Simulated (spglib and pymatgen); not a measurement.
Film: Sm(MnGe)6, P6/mmm (No. 191), a = b = 5.2081 Å, c = 8.1545 Å, α = β = 90.00°, γ = 120.00°.

Substrate: ZnO, P6₃mc (No. 186), a = b = 3.2373 Å, c = 5.2221 Å, α = β = 90.00°, γ = 120.00°; face (001).

**Question.** Find a small coincidence cell for low-index faces of Sm(MnGe)6 on ZnO (001), and its misfit.

**Answer.** One answer among several that fit: lattice matching after Zur and McGill, cells up to 250 Å², about 3 % in length and 1 % in angle, strain as put on the film; geometry alone, chemistry at the interface ignored.

```json
[
 {"film face": "(001)", "film meshes": "7", "substrate meshes": "19", "area (Å²)": "172.5", "side 1 (Å)": "14.11", "side 2 (Å)": "14.11", "angle (°)": "60.0", "strain 1 (%)": "+2.4", "strain 2 (%)": "+2.4"},
 {"film face": "(100)", "film meshes": "none", "substrate meshes": "–", "area (Å²)": "–", "side 1 (Å)": "–", "side 2 (Å)": "–", "angle (°)": "–", "strain 1 (%)": "–", "strain 2 (%)": "–"},
 {"film face": "(110)", "film meshes": "none", "substrate meshes": "–", "area (Å²)": "–", "side 1 (Å)": "–", "side 2 (Å)": "–", "angle (°)": "–", "strain 1 (%)": "–", "strain 2 (%)": "–"},
 {"film face": "(101)", "film meshes": "none", "substrate meshes": "–", "area (Å²)": "–", "side 1 (Å)": "–", "side 2 (Å)": "–", "angle (°)": "–", "strain 1 (%)": "–", "strain 2 (%)": "–"}
]
```

ZnO: The structure is the DFT-relaxed one (GGA, GGA+U or r2SCAN) of Materials Project entry mp-2133.

Coordinates from mp-1104498 of the Materials Project (computed, not measured). (spglib and pymatgen; tolerance 0.01 Å.)
